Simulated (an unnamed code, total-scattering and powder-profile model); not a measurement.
## ZnAg2GeSe4: reading the sample from its peak shapes and positions

Space group I-42m (no. 121), a = 7.6147 Å, c = 6.4600 Å.

| site | atom | x | y | z |
| --- | --- | --- | --- | --- |
| 4d | Ag | 1/2 | 0 | 1/4 |
| 8i | Se | 0.8276 | 0.1724 | 0.7377 |
| 2b | Ge | 0 | 0 | 1/2 |
| 2a | Zn | 0 | 0 | 0 |

A made-up structure: cell and coordinates come from a PBE relaxation of a made-up starting structure.

Simulated profile: kinematic lines, pseudo-Voigt shape with a Gaussian part from the instrument and a Lorentzian part 0.9λ/(D cos θ) + 4ε tan θ from the sample; no absorption or asymmetry.

Set-up: Cu Kα1+Kα2 X-rays, λ = 1.5406 Å (Kα1); 10° to 60° in steps of 0.013°; instrument width H² = U tan²θ + V tan θ + W with U = 0.0289, V = -0.00314, W = 0.00397 deg²; strongest peak 3000 counts, Poisson noise, background 0.5 % of it at low angle.

Reference scan (large, strain-free, randomly oriented crystallites), peaks as picked:

```
2θ (°)  height  FWHM (°)
17.996     1.1     0.103
23.351    35.5     0.101
27.596    43.1     0.116
29.632   100.0     0.114
32.294    62.9     0.127
33.253    71.0     0.128
36.447     4.4     0.115
37.315    22.6     0.091
43.737     8.1     0.091
47.031    95.9     0.096
47.154    48.5     0.042
47.736     5.5     0.092
50.086    13.9     0.103
50.841     3.7     0.101
51.416    18.3     0.094
51.550     8.7     0.045
53.794    20.4     0.102
53.948     9.6     0.053
56.971     9.1     0.114
57.137     5.0     0.063
```

Second sample, same set-up:

| 2θ (°) | height | FWHM (°) |
| --- | --- | --- |
| 17.950 | 0.8 | 0.118 |
| 23.302 | 35.6 | 0.100 |
| 27.547 | 46.7 | 0.104 |
| 29.584 | 100.0 | 0.117 |
| 32.245 | 66.4 | 0.120 |
| 33.203 | 70.6 | 0.128 |
| 36.399 | 4.5 | 0.096 |
| 37.264 | 22.4 | 0.097 |
| 43.688 | 7.8 | 0.099 |
| 46.981 | 97.2 | 0.096 |
| 47.104 | 48.8 | 0.043 |
| 47.687 | 5.6 | 0.091 |
| 50.024 | 13.7 | 0.108 |
| 50.166 | 7.4 | 0.044 |
| 50.789 | 3.5 | 0.109 |
| 51.371 | 18.3 | 0.096 |
| 51.502 | 8.8 | 0.048 |
| 53.745 | 20.5 | 0.100 |
| 56.921 | 9.1 | 0.114 |
| 57.085 | 5.1 | 0.062 |

Picked widths are read at half the prominence, so those of peaks with close neighbours or at the end of the range are artefacts.

With this source every line has a Kα2 partner of half the height 0.285° tan θ higher; where the pair is resolved both are picked and the widths read narrow. Widths of the Kα1 components of isolated lines, as a doublet fit would give them without noise (reference, second sample): 200 0.068° and 0.068°, 002 0.070° and 0.070°, 211 0.072° and 0.072°, 112 0.074° and 0.074°, 220 0.075° and 0.075°, 202 0.078° and 0.078°, 310 0.079° and 0.079°, 222 0.086° and 0.086°, 312 0.090° and 0.090°, 400 0.091° and 0.091°, 213 0.094° and 0.094°, 330 0.095° and 0.095°.

Q: Name the cause of the difference and estimate its size.

Widths and heights agree; positions don't:

| hkl | 2θ ref (°) | shift (°) | shift / cos θ |
| --- | --- | --- | --- |
| 200 | 23.351 | -0.050 | -0.051 |
| 002 | 27.596 | -0.049 | -0.051 |
| 211 | 29.632 | -0.048 | -0.050 |
| 112 | 32.294 | -0.050 | -0.052 |
| 220 | 33.253 | -0.050 | -0.052 |
| 202 | 36.447 | -0.048 | -0.051 |
| 310 | 37.315 | -0.051 | -0.054 |
| 222 | 43.737 | -0.049 | -0.053 |
| 312 | 47.031 | -0.050 | -0.054 |
| 400 | 47.736 | -0.050 | -0.054 |
| 213 | 50.086 | -0.062 | -0.069 |
| 330 | 50.841 | -0.052 | -0.058 |
| 411 | 51.416 | -0.045 | -0.050 |
| 420 | 53.794 | -0.049 | -0.055 |
| 004 | 56.971 | -0.050 | -0.057 |

A zero error is the same at all angles, a displaced sample goes as −2s cos θ/R and a changed cell grows as tan θ.

The simulation used zero shift -0.05°.

Measured cost: 38 s on 4 threads of AMD EPYC 9R45 (Zen 5), shared host (unnamed code, cell relaxation, PBE, ZnAg2GeSe4, 8 atoms, k-mesh 6×6×6, cutoff 420 eV).

[Logs are printed without paths, hosts, clocks, repeated set-up lines and the standing remarks that a program may print on its own settings, such as how far it seeks lower states.]

[A formula made up here can match a known compound.]
